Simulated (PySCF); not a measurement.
Gas-phase reaction: BH3 + 3 C + 6 H → B(CH3)3

Method: PySCF energies plus ideal-gas RRHO corrections (1 bar). † marks an energy on the PBE0/def2-TZVP geometry and frequencies; other levels use their own. MP2 freezes the core. Open shells (unrestricted): C (multiplicity 3), H (multiplicity 2); the rest are closed-shell singlets. Spin-orbit splitting is ignored; it lowers the true energy and changes the entropy of C. B3LYP is the form with VWN-RPA correlation. MP2 isn't extrapolated to the basis-set limit.

```csv
level,"ΔH°(298 K), kJ"
B3LYP/def2-TZVP†,-3642
BLYP/def2-TZVP†,-3606
MP2/def2-SVP†,?
PBE/def2-SVP,?
PBE/def2-TZVP†,-3733
PBE0/def2-SVP†,-3735
PBE0/def2-TZVP,?
ωB97M-V/def2-TZVP†,?
```

**Question.** What belongs in the gaps?

**Answer.** 
- MP2/def2-SVP†, ΔH°(298 K), kJ: -3556
- PBE/def2-SVP, ΔH°(298 K), kJ: -3777
- PBE0/def2-TZVP, ΔH°(298 K), kJ: -3695
- ωB97M-V/def2-TZVP†, ΔH°(298 K), kJ: -3678
